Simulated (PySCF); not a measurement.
Gas-phase reaction: 2 CH₃ + 5 C₂H₂ (acetylene) = 4 C₃H₄ (cyclic)

Computed with PySCF and rigid-rotor harmonic-oscillator thermochemistry at 1 bar. The comparison is the NASA 1993 polynomial table, which mixes measured and estimated data. † marks an energy on the PBE0/def2-TZVP geometry and frequencies; other levels use their own. MP2 and CCSD(T) freeze the core. 6-31G* has spherical d functions here. Open shells (unrestricted): CH₃ (multiplicity 2); the rest are closed-shell singlets. B3LYP is the form with VWN-RPA correlation. MP2 isn't extrapolated to the basis-set limit; its ΔH°(298 K) is -371.9 kJ in def2-SVP and -318.7 kJ in def2-TZVPP. CCSD(T) isn't extrapolated to the basis-set limit; its ΔH°(298 K) is -350.3 kJ in def2-SVP and -292.4 kJ in def2-TZVPP. The harmonic model lacks anharmonicity and excited electronic states, which grow with temperature; levels with a mode under 35 cm⁻¹ are left out. The table's entry may be an old estimate for C₃H₄ (cyclic) (not checked at source).

```json
[
 {"level": "table", "ΔH°(298 K), kJ": "-326.4", "minus table": "-", "ΔG°(1600 K), kJ": "390.9"},
 {"level": "B3LYP/6-31G*", "ΔH°(298 K), kJ": "-398.1", "minus table": "-71.7", "ΔG°(1600 K), kJ": "347.6"},
 {"level": "B3LYP/def2-TZVP†", "ΔH°(298 K), kJ": "-283.9", "minus table": "42.5", "ΔG°(1600 K), kJ": "442.0"},
 {"level": "CCSD(T)/def2-TZVPP†", "ΔH°(298 K), kJ": "-292.4", "minus table": "34.0", "ΔG°(1600 K), kJ": "433.5"},
 {"level": "MP2/def2-SVP†", "ΔH°(298 K), kJ": "-371.9", "minus table": "-45.5", "ΔG°(1600 K), kJ": "354.0"},
 {"level": "MP2/def2-TZVPP†", "ΔH°(298 K), kJ": "-318.7", "minus table": "7.7", "ΔG°(1600 K), kJ": "407.2"},
 {"level": "PBE0/def2-QZVP†", "ΔH°(298 K), kJ": "-433.1", "minus table": "-106.7", "ΔG°(1600 K), kJ": "292.8"},
 {"level": "PBE0/def2-TZVP", "ΔH°(298 K), kJ": "-439.7", "minus table": "-113.3", "ΔG°(1600 K), kJ": "286.1"},
 {"level": "ωB97M-V/def2-TZVP†", "ΔH°(298 K), kJ": "-360.2", "minus table": "-33.8", "ΔG°(1600 K), kJ": "365.7"},
 {"level": "ωB97X-V/def2-TZVP†", "ΔH°(298 K), kJ": "-413.9", "minus table": "-87.5", "ΔG°(1600 K), kJ": "312.0"}
]
```
